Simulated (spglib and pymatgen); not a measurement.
**PPbS3: a form to analyse**

This cell was written in a non-standard basis with a shifted origin.

```xyz
20
Lattice="-13.1647 7.5417 9.4058 -6.4445 0.0000 9.4058 0.2756 0.0000 9.4058" Properties=species:S:1:pos:R:3 pbc="T T T"
P    -13.0539     6.7529    10.6868
P     -9.5560     4.6192    15.3897
P     -8.6814     2.9821    16.6211
P     -5.4591     0.8484    11.9182
Pb    -5.7334     2.8897     8.9407
Pb   -12.7796     4.7116    13.6643
Pb    -2.5111     0.9407     4.2379
Pb   -16.0019     6.6605    18.3672
S    -11.2210     5.2352    16.3588
S     -5.1136     0.0609    13.7415
S    -13.1238     7.5403    18.2693
S    -14.8550     6.0626    15.4472
S     -8.6114     3.7695     9.0387
S     -6.8803     2.2918    11.8608
S     -3.6580     1.5387     7.1579
S    -14.4432     6.1369    21.0617
S     -7.0164     2.3661    15.6520
S    -11.6327     5.3095    10.7443
S     -3.7942     1.4644    10.9492
S     -9.9016     3.8318    13.5664
```

Q: What is the symmetry of this crystal? Give space group, standard cell and sites.

A: Monoclinic, point group 2/m, Pearson symbol mP20; the primitive cell holds 20 atoms. Sites, in one of the equivalent choices of origin:

Space group P2₁/c (No. 14); a = 6.720 Å, b = 7.542 Å, c = 11.402 Å, α = 90.00°, β = 124.42°, γ = 90.00°

```
atom  site  symmetry       x       y       z
----  ----  --------  ------  ------  ------
P       4e         1  0.3721  0.1085  0.4345
Pb      4e         1  0.7165  0.1208  0.2511
S       4e         1  0.2232  0.3098  0.0376
S       4e         1  0.4105  0.7999  0.0593
S       4e         1  0.1348  0.0041  0.2407
```

Structure: Materials Project mp-20199, relaxed with DFT. Analysis: spglib and pymatgen, 0.01 Å.
